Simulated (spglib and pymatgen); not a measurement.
Space group C222₁ (No. 20); a = 5.560 Å, b = 9.243 Å, c = 12.421 Å, α = 90.00°, β = 90.00°, γ = 90.00°

```json
[
 {"atom": "Na", "site": "4a", "symmetry": "2..", "x": "0.6501", "y": "0.0000", "z": "0.0000"},
 {"atom": "Na", "site": "8c", "symmetry": "1", "x": "0.1251", "y": "0.1725", "z": "0.1188"},
 {"atom": "Li", "site": "4b", "symmetry": ".2.", "x": "0.0000", "y": "0.5373", "z": "0.2500"},
 {"atom": "P", "site": "8c", "symmetry": "1", "x": "0.3594", "y": "0.3310", "z": "0.3515"},
 {"atom": "O", "site": "8c", "symmetry": "1", "x": "0.1494", "y": "0.4358", "z": "0.3717"},
 {"atom": "O", "site": "8c", "symmetry": "1", "x": "0.0435", "y": "0.1745", "z": "0.5569"},
 {"atom": "O", "site": "8c", "symmetry": "1", "x": "0.2750", "y": "0.1809", "z": "0.3140"},
 {"atom": "O", "site": "4b", "symmetry": ".2.", "x": "0.0000", "y": "0.0930", "z": "0.7500"}
]
```

Task: Decompose the zone-centre vibrations into irreducible representations and say which are IR or Raman active.

Result: Point group 222, 26 atoms in the primitive cell, 78 modes. Γ = 18A + 21B1 + 19B2 + 20B3. Acoustic: B1 + B2 + B3. IR active: 20B1 + 18B2 + 19B3. Raman active: 18A + 20B1 + 18B2 + 19B3. Silent: none. (Labels as in phonopy's character tables, standard setting.)

The structure is the DFT-relaxed one (GGA, GGA+U or r2SCAN) of Materials Project entry mp-1020164. Worked out with spglib and pymatgen to 0.01 Å.
